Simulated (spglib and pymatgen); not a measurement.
**Er₂CdS₄ structure problem**

Er2CdS4: cubic, a = 11.1534 Å, b = 11.1534 Å, c = 11.1534 Å, α = 90.00°, β = 90.00°, γ = 90.00°.

Task: Give the spacings of the planes (0 -1 1) and (-2 0 3) and the angle between them.

Result: d(0 -1 1) = 7.887 Å, d(-2 0 3) = 3.093 Å, angle between normals 54.0°; both lie in the zone [-3 -2 -2].

Task: Compute d for (0 3 -2) and (3 -1 2) and their interplanar angle.

Result: d(0 3 -2) = 3.093 Å, d(3 -1 2) = 2.981 Å, angle between normals 121.3°; both lie in the zone [4 -6 -9].

Task: Give the spacings of the planes (2 3 -1) and (2 -1 -1) and the angle between them.

Result: d(2 3 -1) = 2.981 Å, d(2 -1 -1) = 4.553 Å, angle between normals 77.4°; both lie in the zone [-1 0 -2].

Structure: Materials Project mp-3041, relaxed with DFT. (spglib and pymatgen; tolerance 0.01 Å.)
